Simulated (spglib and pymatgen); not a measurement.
Space group P-43m (No. 215); a = b = c = 5.5110 Å, α = β = γ = 90.00°

```csv
atom,site,symmetry,x,y,z
Zn,3c,-42.m,0.0000,0.5000,0.5000
Cd,1a,-43m,0.0000,0.0000,0.0000
S,4e,.3m,0.2627,0.2627,0.2627
```

Task: How many optical modes are there at Γ, of which symmetry, and which show in IR and Raman spectra?

Result: Point group -43m, 8 atoms in the primitive cell, 24 modes. Γ = A1 + E + 2T1 + 5T2. Acoustic: T2. IR active: 4T2. Raman active: A1 + E + 4T2. Silent: 2T1. (Labels as in phonopy's character tables, standard setting.)

Task: Can this crystal be polar, piezoelectric or chiral, and how many independent tensor components has it?

Result: 
```
Item                                                                                   Result
------------------------  -------------------------------------------------------------------
Point group                                                                              -43m
Centre of inversion                                                                        no
Chiral (Sohncke) group                                                                     no
Spontaneous polarisation                                                            forbidden
Dielectric tensor                                       1 independent; non-zero ε11, ε22, ε33
Piezoelectric tensor                                    1 independent; non-zero d14, d25, d36
Elastic tensor            3 independent; non-zero C11, C12, C13, C22, C23, C33, C44, C55, C66
```

(Cartesian frame: a along x, b in the xy plane; Voigt indices.)

Coordinates from mp-981379 of the Materials Project (computed, not measured). Analysis: spglib and pymatgen, 0.01 Å.
